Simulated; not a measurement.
GeSi, triplet, geometry from GFN2-xTB; BLYP/pcseg-1 run with an electronic-structure code.

The input:
Input for the program:
```yaml
crystal:
  periodic: [false, false, false]
  atoms:
    - {symbol: Si, position_ang: [-0.00000000, -0.00000000, -1.58456103]}
    - {symbol: Ge, position_ang: [0.00000000, 0.00000000, 0.69324545]}
basis:
  gaussian:
    orbitals: pcseg-1.json
hamiltonian:
  xc: blyp
magnetization: {spin_polarized: true, initial_magnetization: 2}
```
The basis file holds pcseg-1 in the JSON format of the Basis Set Exchange.

What does the program print? Leave out banner, timings and long lists.


```
Functional definition: BLYP
528 factors; their error is unknown
mean field evaluation 1: about -64388.1864 eV, gradient 7.0e0 eV
mean field evaluation 2: about -64385.1053 eV, gradient 1.8e1 eV
mean field evaluation 4: about -64388.7188 eV, gradient 1.3e0 eV
mean field evaluation 8: about -64388.6913 eV, gradient 1.7e-2 eV
mean field evaluation 16: about -64388.6907 eV, gradient 3.1e-1 eV
mean field evaluation 32: about -64388.6919 eV, gradient 4.2e-3 eV
mean field evaluation 64: about -64388.6227 eV, gradient 1.1e-1 eV
mean field -64388.69187343 eV, -2366.2407821256 hartree, gradient 5.7e-6 eV, S^2 2.002799; 9 other end points of the search recorded, 0 dependent functions left out
reference -64388.69211091 eV, -2366.2407908530 hartree; 24, 22 occupied and 21, 23 virtual orbitals, 528 factors
Total energy: -64388.69211091 eV, -2366.2407908530 hartree
```
